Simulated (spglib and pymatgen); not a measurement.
## Sr3In4Pb in Cmcm

Space group Cmcm (No. 63); a = 5.0611 Å, b = 12.1930 Å, c = 16.9487 Å, α = 90.00°, β = 90.00°, γ = 90.00°

| atom | site | symmetry | x | y | z |
|---|---|---|---|---|---|
| Sr | 8f | m.. | 0.0000 | 0.0883 | 0.1111 |
| Sr | 4c | m2m | 0.0000 | 0.3639 | 0.2500 |
| In | 8f | m.. | 0.0000 | 0.2070 | 0.5971 |
| In | 8f | m.. | 0.0000 | 0.3869 | 0.0360 |
| Pb | 4c | m2m | 0.0000 | 0.6541 | 0.2500 |

Question: How many optical modes are there at Γ, of which symmetry, and which show in IR and Raman spectra?

Answer: Point group mmm, 16 atoms in the primitive cell, 48 modes. Γ = 8Ag + 5B1g + 3B2g + 8B3g + 3Au + 8B1u + 8B2u + 5B3u. Acoustic: B1u + B2u + B3u. IR active: 7B1u + 7B2u + 4B3u. Raman active: 8Ag + 5B1g + 3B2g + 8B3g. Silent: 3Au. (Labels as in phonopy's character tables, standard setting.)

Structure: Materials Project mp-605735, relaxed with DFT. By spglib and pymatgen, symprec 0.01 Å.
